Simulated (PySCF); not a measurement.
GeH₈N₂Si, SMILES [GeH3][NH][SiH2]N.

The structure is a stationary point at PBE-D3(BJ)/def2-SVP. The structure was generated by enumeration, and PubChem lists no compound with its InChIKey, so it may never have been made. The values are those of a single conformer.

Computed with PBE-D3(BJ)/def2-SVP (PySCF 2.14.0).

Frequencies are harmonic and unscaled.

### Question
Estimate the vibrational spectrum. (Estimate from the structure and the level; the computed values follow.)

### Answer

```
mode  ν (cm⁻¹)  IR (km/mol)  moving atoms (share of kinetic energy)
----  --------  -----------  --------------------------------------
1           50          0.9                          H 48 %, N 47 %
2           58          0.6                  H 61 %, N 26 %, Si 9 %
3          162          1.9        N 36 %, H 28 %, Si 27 %, Ge 10 %
4          194          3.6        H 41 %, N 33 %, Si 14 %, Ge 12 %
5          295         46.3                          H 73 %, N 12 %
6          367        137.7                          H 78 %, N 19 %
7          408         89.5                          H 84 %, N 14 %
8          525          4.8        H 53 %, N 21 %, Si 17 %, Ge 10 %
9          570         10.3                                  H 90 %
10         610         43.8                                  H 89 %
11         648         37.9                          H 72 %, N 21 %
12         740         73.8                 H 64 %, N 25 %, Si 10 %
13         799        159.2                          H 65 %, N 26 %
14         813        106.1                  H 70 %, N 20 %, Si 9 %
15         836        126.6                                  H 90 %
16         855         83.7                 H 56 %, N 25 %, Si 19 %
17         864         84.4                                  H 93 %
18         908         26.3                          H 61 %, N 35 %
19         932        189.4                 H 70 %, Si 20 %, N 10 %
20         942         87.3                                  H 94 %
21        1143        158.1                          H 70 %, N 27 %
22        1485         43.5                          H 89 %, N 11 %
23        2047        150.8                                  H 99 %
24        2068        136.1                                  H 99 %
25        2104         27.2                                  H 98 %
26        2119        226.3                                  H 96 %
27        2131        142.9                                  H 98 %
28        3492         17.3                                  H 96 %
29        3499         22.2                                  H 93 %
30        3593         19.1                           H 91 %, N 9 %
```
